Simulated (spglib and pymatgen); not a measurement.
**CeEuB12 structure problem**

The cell below is in an arbitrary setting: basis, origin, orientation and order of atoms are not standard.

```
CeEuB12
1.0
   -0.94834     6.06842    -5.56071
    1.90823    -3.26790     8.45323
    4.48744     5.52131    -0.91235
B Ce Eu
12 1 1
Direct
  0.76526   0.78134   0.00029
  0.41528   0.08109   0.00019
  0.21484   0.08109   0.00019
  0.91498   0.08089   0.00039
  0.86456   0.38064   0.00029
  0.61552   0.78143   0.29985
  0.36456   0.38064   0.00029
  0.71454   0.08089   0.00039
  0.11562   0.78143   0.29985
  0.01420   0.38055   0.70073
  0.51430   0.38055   0.70073
  0.26526   0.78134   0.00029
  0.06491   0.08099   0.50029
  0.56491   0.08099   0.50029
```

Task: Find the space group, the conventional cell and the occupied Wyckoff positions.

Result: Tetragonal, point group 4/mmm, Pearson symbol tP14; the primitive cell holds 14 atoms. Sites, in one of the equivalent choices of origin:

Space group P4/mmm (No. 123); a = 5.8586 Å, b = 5.8586 Å, c = 4.1390 Å, α = 90.00°, β = 90.00°, γ = 90.00°

```csv
atom,site,symmetry,x,y,z
Ce,1c,4/mmm,0.5000,0.5000,0.0000
Eu,1a,4/mmm,0.0000,0.0000,0.0000
B,4i,2mm.,0.0000,0.5000,0.2004
B,8q,m..,0.1497,0.3502,0.5000
```

Coordinates from mp-1226734 of the Materials Project (computed, not measured). By spglib and pymatgen, symprec 0.01 Å.
